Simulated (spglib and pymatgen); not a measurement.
HfB4Ir3 in P6₃/m

Space group P6₃/m (No. 176); a = b = 7.6002 Å, c = 3.5029 Å, α = β = 90.00°, γ = 120.00°

| atom | site | symmetry | x | y | z |
|---|---|---|---|---|---|
| Hf | 2d | -6.. | 0.6667 | 0.3333 | 0.2500 |
| B | 2b | -3.. | 0.0000 | 0.0000 | 0.0000 |
| B | 6h | m.. | 0.0507 | 0.6020 | 0.2500 |
| Ir | 6h | m.. | 0.0770 | 0.3335 | 0.2500 |

The cell is strained by +2 % along [110]; perpendicular directions and fractional coordinates are kept.

Task: What space group results, and how do the sites split?

Result: Monoclinic, point group 2/m (order 4, from 12), Pearson symbol mP16. Geometry alone; nothing is said of energy. Sites in one of the equivalent settings:

Space group P2₁/m (No. 11); a = c = 7.6384 Å, b = 3.5029 Å, α = γ = 90.00°, β = 119.01°

| atom | site | symmetry | x | y | z |
|---|---|---|---|---|---|
| Hf | 2e | m | 0.3333 | 0.2500 | 0.6667 |
| B | 2a | -1 | 0.0000 | 0.0000 | 0.0000 |
| B | 2e | m | 0.6020 | 0.2500 | 0.5512 |
| B | 2e | m | 0.0507 | 0.7500 | 0.6020 |
| B | 2e | m | 0.4488 | 0.2500 | 0.0507 |
| Ir | 2e | m | 0.3335 | 0.2500 | 0.2565 |
| Ir | 2e | m | 0.0770 | 0.7500 | 0.3335 |
| Ir | 2e | m | 0.7435 | 0.2500 | 0.0770 |

Structure: Materials Project mp-13861, relaxed with DFT. Analysis: spglib and pymatgen, 0.01 Å.
